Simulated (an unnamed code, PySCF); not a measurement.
Gas-phase reaction (SMILES): CO[SiH2]OC [dimethoxysilane] + 4 [H][H] (H2) -> 2 C (CH4) + 2 O (H2O) + [SiH4] (SiH4); energy of full hydrogenation.

Each molecule is optimised on its own at B3LYP-D3(BJ)/def2-TZVP (unnamed code), one conformer each, not searched for the lowest. Cores are frozen in the correlated levels unless marked. Spin-orbit coupling is left out. Non-relativistic. Basis-set limits of correlation are two-point, X^-3; Hartree-Fock from the larger set. [CCSD(T)-MP2]/basis is that difference in the basis named. Thermal terms are rigid-rotor harmonic-oscillator values from B3LYP-D3(BJ) frequencies (unnamed code or PySCF) at 298.15 K and 1 atm. 1 Eh = 627.5095 kcal/mol.

| species | E, RI-MP2/CBS(cc-pV(T+d)Z,cc-pV(Q+d)Z)+[CCSD(T)-MP2]/cc-pV(T+d)Z (unnamed code) (Eh) | E, PBE0-D4/def2-TZVPD (unnamed code + dftd4) (Eh) | H - E (Eh) | G - E (Eh) |
|---|---|---|---|---|
| CO[SiH2]OC | -520.40133 | -520.75765 | 0.11113 | 0.06965 |
| [H][H] (H2) | -1.17529 | -1.16831 | 0.01336 | -0.00144 |
| C (CH4) | -40.46125 | -40.47492 | 0.04840 | 0.02728 |
| O (H2O) | -76.37659 | -76.38102 | 0.02495 | 0.00353 |
| [SiH4] (SiH4) | -291.46100 | -291.75741 | 0.03520 | 0.01198 |

Work out ΔE and ΔH, ΔG, ΔS and the equilibrium constant at 298.15 K at the first level, then ΔH at the second.


1. ΔE = [2×(-40.46125) + 2×(-76.37659) + (-291.46100)] - [(-520.40133) + 4×(-1.17529)] = -0.03419 Eh = -21.5 kcal/mol at RI-MP2/CBS(cc-pV(T+d)Z,cc-pV(Q+d)Z)+[CCSD(T)-MP2]/cc-pV(T+d)Z.
2. The terms H - E add up to 0.01733 Eh, so ΔH = (-0.03419 + (0.01733))×627.5095 = -10.6 kcal/mol.
3. The terms G - E add up to 0.00971 Eh, so ΔG = -15.4 kcal/mol, and ΔS = (0.01733 - (0.00971))×627509.5/298.15 = 16.0 cal/(mol K).
4. log10 K = -ΔG/(RT ln 10) = 11.3, with RT ln 10 = 1.3642 kcal/mol.
5. At PBE0-D4/def2-TZVPD the same steps give ΔE = -24.1 and ΔH = -13.2 kcal/mol, a shift of -2.6 from the first level.
6. These values are not checked against measurement here, since the tables used lack a sound gas-phase enthalpy of formation for at least one species.
